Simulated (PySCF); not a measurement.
Gas-phase reaction: SbF3 + 2 HF = SbF5 + 2 H

Energies from PySCF, thermal terms from the rigid-rotor harmonic-oscillator model, ideal gas at 1 bar. † marks an energy on the PBE0/def2-TZVP geometry and frequencies; other levels use their own. MP2 and CCSD(T) freeze the core. Open shells (unrestricted): H (multiplicity 2); the rest are closed-shell singlets. Sb: scalar-relativistic def2 core potential, no spin-orbit coupling. MP2 isn't extrapolated to the basis-set limit; its ΔH°(298 K) is 502.9 kJ in def2-SVP and 541.3 kJ in def2-TZVPP. CCSD(T) isn't extrapolated to the basis-set limit; its ΔH°(298 K) is 542.0 kJ in def2-SVP and 553.2 kJ in def2-TZVPP. The harmonic model lacks anharmonicity and excited electronic states, which grow with temperature; levels with a mode under 35 cm⁻¹ are left out. Soft modes under 120 cm⁻¹ make the harmonic entropy rough for SbF5.

```
level               ΔE electronic, kJ  ΔH°(298 K), kJ  ΔS°(298 K), J/K  ΔG°(1000 K), kJ
------------------  -----------------  --------------  ---------------  ---------------
BLYP/def2-TZVP†                   605             571              -75              633
CCSD(T)/def2-SVP†                 576             542              -75              604
HF/def2-TZVP†                     485             451              -75              513
MP2/def2-SVP†                     537             503              -75              565
PBE/def2-TZVP†                    567             533              -75              595
PBE0/def2-TZVP                    567             533              -75              595
LDA/def2-TZVP†                    583             549              -75              611
ωB97M-V/def2-TZVP†                573             539              -75              601
```
ΔH° is lowest at HF/def2-TZVP† and highest at BLYP/def2-TZVP†. No reference value is set beside these.
